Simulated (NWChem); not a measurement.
Isomers of CH₆FNSi, each optimised at B3LYP/6-31G* with NWChem, gas phase unless a solvent is named. Flexible species stand in one conformer each, which need not be the lowest. Pople sets run with spherical d functions. Shieldings are non-relativistic GIAO values without spin-orbit effects.

A: [SiH2](N)CF
B: [SiH2](NC)F
C: F[SiH](C)N
D: [SiH2](F)CN

**Question.** Rank them by 29Si shift against tetramethylsilane, B3LYP/6-31G* (ppm), lowest first.

**Answer.** A (-20.0), B (-8.8), C (-1.6), D (5.8)
